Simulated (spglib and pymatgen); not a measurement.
The cell below is in an arbitrary setting: basis, origin, orientation and order of atoms are not standard.

```yaml
crystal:
  lattice:
    - [0.00000, 3.41633, 3.41633]
    - [3.41633, 3.41633, 0.00000]
    - [-3.41633, 0.00000, -3.41633]
  atoms:
    - { symbol: Ir, position: [0.82513, 0.34641, 0.89083] }
    - { symbol: Ir, position: [0.32513, 0.84641, 0.39083] }
    - { symbol: Y, position: [0.07513, 0.59641, 0.64083] }
    - { symbol: Y, position: [0.57513, 0.09641, 0.14083] }
```

Question: Determine the space group and list the independent atoms.

Answer: Cubic, point group m-3m, Pearson symbol cP2, CsCl type structure; the primitive cell holds 2 atoms. Sites, in one of the equivalent choices of origin:

Space group Pm-3m (No. 221); a = 3.416 Å, b = 3.416 Å, c = 3.416 Å, α = 90.00°, β = 90.00°, γ = 90.00°

| atom | site | symmetry | x | y | z |
|---|---|---|---|---|---|
| Y | 1b | m-3m | 0.5000 | 0.5000 | 0.5000 |
| Ir | 1a | m-3m | 0.0000 | 0.0000 | 0.0000 |

Structure: Materials Project mp-30746, relaxed with DFT. Analysis: spglib and pymatgen, 0.01 Å.
